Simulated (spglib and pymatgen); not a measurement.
Space group P6₃/mmc (No. 194); a = b = 3.8409 Å, c = 16.4000 Å, α = β = 90.00°, γ = 120.00°

| atom | site | symmetry | x | y | z |
|---|---|---|---|---|---|
| Ca | 2a | -3m. | 0.0000 | 0.0000 | 0.0000 |
| Ga | 4f | 3m. | 0.3333 | 0.6667 | 0.1755 |
| P | 4f | 3m. | 0.6667 | 0.3333 | 0.1155 |

All P atoms are moved by 0.15 Å along [111], the rest is kept.

Q: Which space group has the crystal after this change?

A: Monoclinic, point group m (order 2, from 24), Pearson symbol mS20. Sites in one of the equivalent settings:

Space group Cc (No. 9); a = 3.8409 Å, b = 6.6527 Å, c = 16.4000 Å, α = 90.00°, β = 90.00°, γ = 90.00°

| atom | site | symmetry | x | y | z |
|---|---|---|---|---|---|
| Ca | 4a | 1 | 0.0000 | 0.0000 | 0.0000 |
| Ga | 4a | 1 | 0.0000 | 0.6667 | 0.3245 |
| Ga | 4a | 1 | 0.0000 | 0.6667 | 0.1755 |
| P | 4a | 1 | 0.0089 | 0.3333 | 0.3934 |
| P | 4a | 1 | 0.0089 | 0.3333 | 0.1244 |

Structure: Materials Project mp-1078849, relaxed with DFT. Worked out with spglib and pymatgen to 0.01 Å.
